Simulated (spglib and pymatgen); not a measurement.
## Ag$_{3}$BO$_{3}$: one structure

```cif
data_Ag36B12O36
_chemical_formula_sum 'Ag36 B12 O36'
_space_group_name_H-M_alt 'R-3c :H'
_space_group_IT_number 167
_space_group_name_Hall '-R 3 2"c'
_cell_length_a 9.90551
_cell_length_b 9.90551
_cell_length_c 13.48879
_cell_angle_alpha 90.000
_cell_angle_beta 90.000
_cell_angle_gamma 120.000
loop_
_atom_site_label
_atom_site_type_symbol
_atom_site_symmetry_multiplicity
_atom_site_Wyckoff_symbol
_atom_site_fract_x
_atom_site_fract_y
_atom_site_fract_z
_atom_site_occupancy
Ag1 Ag 36 f 0.33186 0.17043 0.04241 1
B1 B 12 c 0.00000 0.00000 0.12489 1
O1 O 36 f 0.13624 0.14184 0.12461 1
```

Q: List the strongest reflections for Cu Kα1 radiation (λ = 1.54056 Å).

A: Simulated powder pattern, Cu Kα1, λ = 1.54056 Å (kinematic, ideal powder, no thermal factors, no anomalous dispersion; the 30 strongest lines at most, above 1 %, up to 2θ = 90°):

| 2θ (°) | I/Imax (%) | hkl |
|---|---|---|
| 17.89 | 26 | (1 1 -2 0) |
| 28.42 | 5.1 | (1 0 -1 4) |
| 31.25 | 13 | (3 0 -3 0) |
| 33.78 | 100 | (0 2 -2 4) |
| 36.25 | 68 | (2 2 -4 0) |
| 38.39 | 1.4 | (1 3 -4 1) |
| 38.49 | 13 | (2 1 -3 4) |
| 46.68 | 9.4 | (1 3 -4 4) |
| 48.60 | 7.1 | (4 1 -5 0) |
| 50.38 | 26 | (4 0 -4 4) |
| 53.90 | 6.0 | (3 2 -5 4) |
| 55.62 | 2.7 | (3 3 -6 0) |
| 58.80 | 19 | (2 0 -2 8) |
| 60.49 | 1.3 | (0 5 -5 4) |
| 61.98 | 3.1 | (1 2 -3 8) |
| 63.63 | 26 | (2 4 -6 4) |
| 65.20 | 14 | (6 0 -6 0) |
| 66.69 | 1.8 | (5 1 -6 4) |
| 68.10 | 2.7 | (3 1 -4 8) |
| 68.22 | 1.7 | (5 2 -7 0) |
| 71.06 | 9.1 | (0 4 -4 8) |
| 72.60 | 2.0 | (4 3 -7 4) |
| 73.97 | 2.2 | (2 3 -5 8) |
| 76.94 | 7.0 | (4 4 -8 0) |
| 82.47 | 12 | (4 2 -6 8) |
| 83.94 | 1.5 | (3 5 -8 4)+(7 0 -7 4) |
| 86.51 | 2.4 | (0 0 0 12) |
| 86.73 | 12 | (6 2 -8 4) |

The structure is the DFT-relaxed one (GGA, GGA+U or r2SCAN) of Materials Project entry mp-561550. Worked out with spglib and pymatgen to 0.01 Å.
